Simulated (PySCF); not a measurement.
Gas-phase reaction: HF + 5 C2H4 = C2HF + 2 C4H10 (n-butane)

Computed with PySCF and rigid-rotor harmonic-oscillator thermochemistry at 1 bar. 'Table' is the NASA 1993 thermochemical table (part measured, part estimated). After a fit of one offset per element over all species, the range-separated, M06-2X, PBE0/def2-QZVP and CCSD(T)/def2-TZVPP enthalpies, where run, lie to one side of the table for C2HF (-20 kJ/mol): a fault of the table's entry, another state or a shared error of the levels is possible; this was not checked at source. S°(298 K) at PBE0/def2-TZVP differs from the NASA 1993 table for C4H10 (n-butane) (-9 J/mol/K); whether the harmonic model or the table's entry is off was not settled. † marks an energy on the PBE0/def2-TZVP geometry and frequencies; other levels use their own. MP2 freezes the core. All species are closed-shell singlets. MP2 isn't extrapolated to the basis-set limit; its ΔH°(298 K) is -232.0 kJ in def2-SVP and -177.8 kJ in def2-TZVPP. The harmonic model lacks anharmonicity and excited electronic states, which grow with temperature; levels with a mode under 35 cm⁻¹ are left out. Internal rotation in C4H10 (n-butane) is treated as a harmonic vibration of one conformer, which makes the entropy rough. The table's entry may be an old estimate for C2HF (not checked at source).

```
level               ΔH°(298 K), kJ  minus table  ΔG°(800 K), kJ
------------------  --------------  -----------  --------------
table                       -116.0            -           215.0
BLYP/def2-TZVP†              -61.1         54.9           288.1
HF/def2-TZVP†                -80.8         35.2           268.4
MP2/def2-SVP†               -232.0       -116.0           117.2
PBE/def2-SVP                -239.4       -123.4           111.0
PBE0/def2-SVP†              -256.7       -140.7            92.5
r2SCAN/def2-TZVP†           -176.9        -60.9           172.3
LDA/def2-TZVP†              -299.8       -183.8            49.4
ωB97X-V/def2-TZVP†          -197.3        -81.3           151.9
```
